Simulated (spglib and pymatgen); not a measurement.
```cif
data_Cs2Eu2S4
_chemical_formula_sum 'Cs2 Eu2 S4'
_space_group_name_H-M_alt 'P63/mmc'
_space_group_IT_number 194
_space_group_name_Hall '-P 6c 2c'
_cell_length_a 4.26647
_cell_length_b 4.26647
_cell_length_c 16.02653
_cell_angle_alpha 90.000
_cell_angle_beta 90.000
_cell_angle_gamma 120.000
loop_
_atom_site_label
_atom_site_type_symbol
_atom_site_symmetry_multiplicity
_atom_site_Wyckoff_symbol
_atom_site_fract_x
_atom_site_fract_y
_atom_site_fract_z
_atom_site_occupancy
Cs1 Cs 2 d 0.66667 0.33333 0.25000 1
Eu1 Eu 2 a 0.00000 0.00000 0.00000 1
S1 S 4 f 0.33333 0.66667 0.09199 1
```

### Question
Decompose the zone-centre vibrations into irreducible representations and say which are IR or Raman active.

### Answer
Point group 6/mmm, 8 atoms in the primitive cell, 24 modes. Γ = A1g + 2B1g + E1g + 2E2g + 3A2u + 2B2u + 3E1u + 2E2u. Acoustic: A2u + E1u. IR active: 2A2u + 2E1u. Raman active: A1g + E1g + 2E2g. Silent: 2B1g + 2B2u + 2E2u. (Labels as in phonopy's character tables, standard setting.)

Structure: Materials Project mp-1080683, relaxed with DFT. By spglib and pymatgen, symprec 0.01 Å.
